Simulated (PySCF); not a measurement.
C5H2O5. Atoms are numbered in the order given.

```xyz
12

O      2.4691    -0.3319     0.0000
C      1.2868    -0.0840     0.0000
C      0.2206    -1.0973     0.0000
O      0.4941    -2.4044     0.0000
C     -1.0262    -0.5416     0.0000
O     -2.2031    -1.1564     0.0000
C     -0.9382     0.9458     0.0000
O     -1.8426     1.7348     0.0000
C      0.5724     1.2751     0.0000
O      1.0717     2.3611     0.0000
H      1.4621    -2.4982     0.0000
H     -2.0679    -2.1152     0.0000
```
Charge 0, spin multiplicity 1.

The structure is a stationary point at ωB97X-D3(BJ)/def2-SVP. The values are those of a single conformer.

Computed with PBE/def2-SVP (PySCF).

The total energy comes out as -566.80088 hartree, the point group comes out as Cs and the highest occupied level is -5.38 eV. The lowest empty level is -3.75 eV and the orbital gap is 1.63 eV. The dipole moment is 5.79 D and the quadrupole, principal values (traceless, Buckingham form, about the centre of nuclear charge) comes out as -9.91, 3.23, 6.68 D·Å. The mean static polarisability comes out as 70.2 bohr³ (10.40 Å³) and the polarisability, principal values comes out as 29.9, 87.8, 92.9 bohr³.
